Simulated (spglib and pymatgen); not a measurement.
The cell below is in an arbitrary setting: basis, origin, orientation and order of atoms are not standard.

```cif
data_N6V2Zn4
_chemical_formula_sum 'N6 V2 Zn4'
_space_group_name_H-M_alt 'P 1'
_space_group_IT_number 1
_cell_length_a 10.84718
_cell_length_b 5.56210
_cell_length_c 7.59875
_cell_angle_alpha 111.468
_cell_angle_beta 28.322
_cell_angle_gamma 90.000
loop_
_space_group_symop_operation_xyz
  'x, y, z'
loop_
_atom_site_label
_atom_site_type_symbol
_atom_site_fract_x
_atom_site_fract_y
_atom_site_fract_z
_atom_site_occupancy
N1 N 0.54640 0.02145 0.62298 1
N2 N 0.15696 0.71617 0.01242 1
N3 N 0.04640 0.16019 0.62298 1
N4 N 0.65696 0.85491 0.01242 1
N5 N 0.81127 0.37507 0.39852 1
N6 N 0.31127 0.58211 0.39852 1
V1 V 0.95442 0.92315 0.11222 1
V2 V 0.45442 0.74773 0.11222 1
Zn1 Zn 0.13247 0.40444 0.42280 1
Zn2 Zn 0.79911 0.07112 0.75616 1
Zn3 Zn 0.63247 0.57702 0.42280 1
Zn4 Zn 0.29911 0.24370 0.75616 1
```

Task: Determine the space group and list the independent atoms.

Result: Orthorhombic, point group mm2, Pearson symbol oS24; the primitive cell holds 12 atoms. Sites, in one of the equivalent choices of origin:

Space group Cmc2₁ (No. 36); a = 9.498 Å, b = 5.562 Å, c = 5.240 Å, α = β = γ = 90.00°

```csv
atom,site,symmetry,x,y,z
V,4a,m..,0.0000,0.1623,0.9617
Zn,8b,1,0.1667,0.3363,0.4731
N,8b,1,0.3474,0.1806,0.3590
N,4a,m..,0.0000,0.1465,0.3186
```

Coordinates from mp-1029262 of the Materials Project (computed, not measured). (spglib and pymatgen; tolerance 0.01 Å.)
